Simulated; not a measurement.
Output of an unnamed-code run (abridged):

```
WARN the atoms were moved onto the symmetric positions of the space group found under crystal.symmetry.tolerance 1.0e-5 (fractional …
WARN basis.ecutwfc = 420 eV, the default
WARN dft: RAYON_NUM_THREADS=1 ignored (pool sized by the plan → 1); use --threads N
Pseudopotentials: kind: paw
Pseudopotential: Li, paw, valence charge 3
Pseudopotential: La, paw, valence charge 11
Pseudopotential: Sb, paw, valence charge 15
Crystal: 6 atoms, lattice volume = 146.838 Å³
Basis set: ecut = 420 eV, 2863 PW (Γ)
Bands: 31, of which v1, the nominal top of the filled ones, is band 25 counted from 1 (24 counted from 0)
Symmetry: 12 space group operations
Space group: P-3m1 (ITA 164), of the structure as read, at distance tolerance 5.3e-5 Å
k-points: 9 of 48
PAW frozen core: La, regenerated for the run's functional, and the local potential with it
PAW frozen core: Sb, regenerated for the run's functional, and the local potential with it
Initial density: superposition of atomic densities (neutral atoms: chi_scale 0, normalization atom), corrected by the library's trained network
Initial wavefunctions: pseudopotential atomic-orbital guess
Eigensolver: davidson
Functional: x = slater, c = lda
SCF iter   1: F=—  HF=-19357.954824 eV  |F-HF|=—  |Δ(HF+E_count)|=         —  Δρ=6.13e-3  dr2=2.97e-2  ethr=1.77e-3  ⟨swp⟩=7.2  Hψ=1186  notcnv=0
all-band conjugate gradients solve this SCF's bands
preconditioner: auto → Resta (q_TF=auto, 2.280 Å⁻¹)
SCF iter   2: F=—  HF=-19357.938228 eV  |F-HF|=—  |Δ(HF+E_count)|=   1.66e-2  Δρ=2.68e-3  dr2=4.70e-3  ethr=5.95e-5  ⟨swp⟩=2.9  Hψ=652  notcnv=0
SCF iter   3: F=—  HF=-19357.935184 eV  |F-HF|=—  |Δ(HF+E_count)|=   3.04e-3  Δρ=5.85e-4  dr2=4.87e-4  ethr=9.41e-6  ⟨swp⟩=2.0  Hψ=504  notcnv=0
SCF iter   4: F=—  HF=-19357.935129 eV  |F-HF|=—  |Δ(HF+E_count)|=   5.49e-5  Δρ=1.99e-4  dr2=6.66e-5  ethr=9.74e-7  ⟨swp⟩=2.0  Hψ=344  notcnv=0
SCF iter   5: F=—  HF=-19357.935127 eV  |F-HF|=—  |Δ(HF+E_count)|=   2.21e-6  Δρ=4.82e-5  dr2=4.21e-6  ethr=1.33e-7  ⟨swp⟩=2.0  Hψ=460  notcnv=0
SCF iter   6: F=—  HF=-19357.935126 eV  |F-HF|=—  |Δ(HF+E_count)|=   1.16e-6  Δρ=8.91e-6  dr2=2.47e-7  ethr=8.43e-9  ⟨swp⟩=2.4  Hψ=485  notcnv=0
SCF iter   7: F=-19357.935126 eV  HF=-19357.935126 eV  |F-HF|=2.37e-8  |Δ(HF+E_count)|=   3.32e-8  Δρ=3.24e-6  dr2=3.28e-8  ethr=2.00e-10  ⟨swp⟩=8.1  Hψ=1326  notcnv=0
SCF 1 converged in 7 iterations: F = -19357.935126 eV  dr2 = 3.28e-8
SCF converged after 7 iterations
Free energy (F): -19357.935126 eV
Harris-Foulkes:  -19357.935126 eV  (|F-HF|=2.37e-8)
Internal energy: -19357.934082 eV  (E = F + TS)
E sigma→0 (E₀):  -19357.934604 eV
Entropy (-TS):   -0.001044 eV (-0.174 meV/atom)
Fermi energy:    7.024881 eV
--- Per-component energies (eV) ---
  E_band       = -705.289534
  E_kinetic    = 671.780315
  E_local      = -4362.048905  (includes V_loc(G=0)·N_el)
  E_nonlocal   = 736.080906
  E_hartree    = 1865.139578
  E_xc         = -444.503783
  E_vxc        = -381.867210  (∫ρ·V_xc dr)
  E_paw        = -14156.900151  (= ΣΔE_a)
  E_vpaw       = -1099.506641  (= ΣTr[D̂ρ^β])
  E_aug_tail   = 0.000058  (compensation charges beyond the density's cutoff)
  E_ewald      = -3668.922463
  E_core_change = 1.440363  (= ΣΔE_core)
  E_smearing   = -0.001044  (= −TS)
  E_closure    = 0.000000  (closes the sum)
  Σ components = -19357.935126   (vs F -19357.935126, Δ=0.00e0)
--- Forces (eV/Å), atoms counted from 1 ---
  atom   1  Li     0.00000000     0.00000000     0.00000000
  atom   2  Li     0.00000000     0.00000000    -0.02463743
  atom   3  Li     0.00000000    -0.00000000     0.02463743
  atom   4  La    -0.00000000     0.00000000     0.00000000
  atom   5  Sb     0.00000000     0.00000000    -0.22105425
  atom   6  Sb    -0.00000000    -0.00000000     0.22105425
  max |Σ_I F_I| component: 5.55e-17 eV/Å
--- Stress (GPa, compression-positive) ---
       -4.787333       0.000000       0.000000
        0.000000      -4.787333       0.000000
        0.000000       0.000000      -4.918178
  P = ⅓ Tr σ = -4.8309 GPa (-48.309 kbar)
  The stress holds the Pulay correction. Without it, at fixed plane waves, as pw.x and ABINIT print it: P = -4.8466 GPa
--- Band table (eV; the first three rows and the last of 9) ---
  k-point 0: bands = ["-38.9629", "-38.1826", "-38.1804", "-26.1558", "-20.9001", "-20.9001", "-20.8994", "-20.8994", "-20.8947", "-20.8938", "-20.8838", "-20.8838", "-20.8837", "-20.8837", "-9.8583", "-9.7088", "-9.7088", "-2.2891", "-1.3954", [...]
  k-point 1: bands = ["-38.9629", "-38.1826", "-38.1804", "-26.1558", "-20.9005", "-20.9005", "-20.8990", "-20.8990", "-20.8945", "-20.8940", "-20.8841", "-20.8841", "-20.8835", "-20.8835", "-9.8586", "-9.7088", "-9.7088", "-2.1053", "-1.6597", [...]
  k-point 2: bands = ["-38.9628", "-38.1824", "-38.1807", "-26.1525", "-20.9003", "-20.9001", "-20.8987", "-20.8983", "-20.8942", "-20.8936", "-20.8839", "-20.8836", "-20.8834", "-20.8830", "-9.8334", "-9.7950", "-9.7265", "-1.9729", "-1.4335", [...]
  k-point 8: bands = ["-38.9627", "-38.1819", "-38.1812", "-26.1492", "-20.9002", "-20.8996", "-20.8992", "-20.8972", "-20.8936", "-20.8934", "-20.8836", "-20.8834", "-20.8830", "-20.8828", "-9.8464", "-9.8077", "-9.7774", "-1.6243", "-1.4469", [...]
```

The structure:

```xyz
6
Lattice="4.7209 0.0000 0.0000 -2.3605 4.0885 0.0000 0.0000 0.0000 7.6076" Properties=species:S:1:pos:R:3 pbc="T T T"
Li     0.0000     0.0000     3.8038
Li     2.3605     1.3628     2.7164
Li     0.0000     2.7256     4.8912
La     0.0000     0.0000     0.0000
Sb     0.0000     2.7256     1.9676
Sb     2.3605     1.3628     5.6400
```

Task: Write an input that gives this output.

Result: Other spellings and defaults could give the same log, and not every line can be read from it. The input that was run (DFT, LDA (PW92), plane waves, default PAW files made with PBE):

Input for the unnamed code:
```yaml
# Li3LaSb2
crystal:
  lattice:
    - [4.720949, 0.000000, 0.000000]
    - [-2.360474, 4.088462, 0.000000]
    - [0.000000, 0.000000, 7.607622]
  atoms:
    - { symbol: Li, position: [0.000000, 0.000000, 0.500000] }
    - { symbol: Li, position: [0.666667, 0.333333, 0.357060] }
    - { symbol: Li, position: [0.333333, 0.666667, 0.642940] }
    - { symbol: La, position: [0.000000, 0.000000, 0.000000] }
    - { symbol: Sb, position: [0.333333, 0.666667, 0.258640] }
    - { symbol: Sb, position: [0.666667, 0.333333, 0.741360] }
kpoints:
  mp_grid: { grid: [4, 4, 3] }
hamiltonian:
  xc: lda
  pseudopotentials: { kind: paw }
scf:
  occupations: { method: fermi_dirac, width: 0.0037 Ry }
output:
  forces: true
  eigenvalues: true
  stress: true
```

The starting cell comes from a database of computed structures (which also holds hypothetical and non-ambient phases and stackings), without a prior relaxation at this level. Its lattice was rescaled by a random factor within 2.5 % of one. Spin-orbit coupling is off. With a pressure of about -5 GPa the cell is away from its equilibrium volume at this level. The unnamed code's pressure includes its estimate of the finite-basis (Pulay) stress. Another mesh or the band path of this cell gives a smaller gap, so this value is not converged in the mesh.

The unnamed code is a quantum-chemistry and plane-wave program.
